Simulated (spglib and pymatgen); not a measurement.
**Ba₃CaRu₂O₉: a form to analyse**

```cif
data_Ba6Ca2O18Ru4
_chemical_formula_sum 'Ba6 Ca2 Ru4 O18'
_space_group_name_H-M_alt 'P63/mmc'
_space_group_IT_number 194
_space_group_name_Hall '-P 6c 2c'
_cell_length_a 5.97431
_cell_length_b 5.97431
_cell_length_c 14.91738
_cell_angle_alpha 90.000
_cell_angle_beta 90.000
_cell_angle_gamma 120.000
loop_
_atom_site_label
_atom_site_type_symbol
_atom_site_symmetry_multiplicity
_atom_site_Wyckoff_symbol
_atom_site_fract_x
_atom_site_fract_y
_atom_site_fract_z
_atom_site_occupancy
Ba1 Ba 4 f 0.33333 0.66667 0.09940 1
Ba2 Ba 2 b 0.00000 0.00000 0.25000 1
Ca1 Ca 2 a 0.00000 0.00000 0.00000 1
Ru1 Ru 4 f 0.66667 0.33333 0.15733 1
O1 O 12 k 0.35222 0.17611 0.09061 1
O2 O 6 h 0.51603 0.03206 0.25000 1
```

**Question.** List the strongest reflections for Cu Kα radiation (λ = 1.54184 Å).

**Answer.** Simulated powder pattern, Cu Kα, λ = 1.54184 Å (kinematic, ideal powder, no thermal factors, no anomalous dispersion; the 30 strongest lines at most, above 1 %, up to 2θ = 90°):

| 2θ (°) | I/Imax (%) | hkl |
|---|---|---|
| 11.87 | 7.4 | (0002) |
| 17.14 | 5.0 | (1 0 -1 0) |
| 20.90 | 5.7 | (1 0 -1 2) |
| 23.86 | 6.3 | (0004) |
| 24.83 | 22 | (1 0 -1 3) |
| 29.53 | 62 | (1 0 -1 4) |
| 29.91 | 100 | (1 1 -2 0) |
| 34.71 | 10 | (1 0 -1 5) |
| 36.77 | 8.1 | (2 0 -2 2) |
| 38.62 | 8.5 | (1 1 -2 4) |
| 39.26 | 19 | (2 0 -2 3) |
| 42.53 | 39 | (2 0 -2 4) |
| 46.06 | 14 | (1 0 -1 7) |
| 46.46 | 6.6 | (2 0 -2 5) |
| 50.13 | 6.5 | (2 1 -3 3) |
| 52.86 | 23 | (2 1 -3 4) |
| 53.10 | 20 | (3 0 -3 0) |
| 55.90 | 13 | (2 0 -2 7) |
| 56.25 | 6.1 | (2 1 -3 5) |
| 58.34 | 4.2 | (1 1 -2 8) |
| 62.15 | 19 | (2 2 -4 0) |
| 64.69 | 12 | (2 1 -3 7) |
| 67.06 | 4.5 | (2 0 -2 9) |
| 70.29 | 11 | (3 1 -4 4) |
| 78.22 | 5.5 | (4 0 -4 4) |
| 80.73 | 5.9 | (3 1 -4 7) |
| 84.40 | 4.4 | (1 1 -2 12) |
| 85.94 | 6.5 | (3 2 -5 4) |
| 86.13 | 10 | (4 1 -5 0) |
| 87.54 | 4.7 | (2 1 -3 11) |

The structure is the DFT-relaxed one (GGA, GGA+U or r2SCAN) of Materials Project entry mp-6443. Analysis: spglib and pymatgen, 0.01 Å.
